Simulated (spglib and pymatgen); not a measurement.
ErCdAu in P-62m

Space group P-62m (No. 189); a = b = 7.639 Å, c = 3.933 Å, α = β = 90.00°, γ = 120.00°

| atom | site | symmetry | x | y | z |
|---|---|---|---|---|---|
| Er | 3f | m2m | 0.0000 | 0.5943 | 0.0000 |
| Cd | 3g | m2m | 0.7400 | 0.7400 | 0.5000 |
| Au | 2d | -6.. | 0.3333 | 0.6667 | 0.5000 |
| Au | 1a | -62m | 0.0000 | 0.0000 | 0.0000 |

### Question
Decompose the zone-centre vibrations into irreducible representations and say which are IR or Raman active.

### Answer
Point group -6m2, 9 atoms in the primitive cell, 27 modes. Γ = 2A1' + 2A2' + 7E' + A1'' + 4A2'' + 2E''. Acoustic: E' + A2''. IR active: 6E' + 3A2''. Raman active: 2A1' + 6E' + 2E''. Silent: 2A2' + A1''. (Labels as in phonopy's character tables, standard setting.)

The structure is the DFT-relaxed one (GGA, GGA+U or r2SCAN) of Materials Project entry mp-1206166. By spglib and pymatgen, symprec 0.01 Å.
